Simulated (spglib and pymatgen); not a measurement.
Space group P6/mmm (No. 191); a = b = 5.4954 Å, c = 3.0598 Å, α = β = 90.00°, γ = 120.00°

| atom | site | symmetry | x | y | z |
|---|---|---|---|---|---|
| Ce | 1a | 6/mmm | 0.0000 | 0.0000 | 0.0000 |
| B | 2c | -6m2 | 0.3333 | 0.6667 | 0.0000 |
| Rh | 3g | mmm | 0.5000 | 0.5000 | 0.5000 |

The cell is strained by -2 % along [110]; perpendicular directions and fractional coordinates are kept.

Give the symmetry of the changed crystal and its independent sites.

Orthorhombic, point group mmm (order 8, from 24), Pearson symbol oS12. (No energy is implied.) Sites in one of the equivalent settings:

Space group Cmmm (No. 65); a = 5.3855 Å, b = 9.5183 Å, c = 3.0598 Å, α = 90.00°, β = 90.00°, γ = 90.00°

| atom | site | symmetry | x | y | z |
|---|---|---|---|---|---|
| Ce | 2a | mmm | 0.0000 | 0.0000 | 0.0000 |
| B | 4i | m2m | 0.0000 | 0.3333 | 0.0000 |
| Rh | 4f | ..2/m | 0.2500 | 0.2500 | 0.5000 |
| Rh | 2c | mmm | 0.0000 | 0.5000 | 0.5000 |

The structure is the DFT-relaxed one (GGA, GGA+U or r2SCAN) of Materials Project entry mp-5757. By spglib and pymatgen, symprec 0.01 Å.
